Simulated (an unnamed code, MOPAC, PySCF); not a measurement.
Isomers of C3H7B: 1 is B(C)C=C, 2 is C(C=C)B; one conformer of each (the lowest of an xTB search), B3LYP-D3(BJ)/def2-TZVP minima.
Isomer 1 (charge 0, multiplicity 1):
```xyz
11

C     -2.116     0.127     0.215
C     -0.840     0.531     0.257
B      0.331    -0.472     0.251
C      1.836    -0.059     0.299
H     -2.363    -0.929     0.175
H     -2.955     0.816     0.218
H     -0.653     1.604     0.296
H      0.052    -1.638     0.207
H      2.364    -0.470    -0.570
H      2.324    -0.526     1.163
H      2.020     1.016     0.338
```
Isomer 2 (charge 0, multiplicity 1):
```xyz
11

B      1.6780     0.7260    -0.0798
C      0.5642    -0.3282    -0.3369
C     -0.6670    -0.2447     0.5090
C     -1.9086    -0.1746     0.0457
H      2.5144     0.9261    -0.9065
H      1.7558     1.2904     0.9688
H      0.3192    -0.4435    -1.3963
H      1.1234    -1.2534    -0.0799
H     -0.5019    -0.2112     1.5827
H     -2.7578    -0.0892     0.7111
H     -2.1199    -0.1977    -1.0178
```

No zero-point or thermal terms.

The state reached by PM3 isn't checked.

Codes used: unnamed code; MOPAC for PM3 (differences of heats of formation); PySCF for the dispersion terms. Each number belongs to the level named beside it.

One of these levels gives 14.51 kcal/mol for the electronic energy of isomer 2 less that of isomer 1. Which?
A. wB97X-V/def2-TZVPP
B. BLYP-D3(BJ)/def2-TZVPP
C. PM3

A, wB97X-V/def2-TZVPP. The others give 17.95 (PM3), 15.83 (BLYP-D3(BJ)/def2-TZVPP)
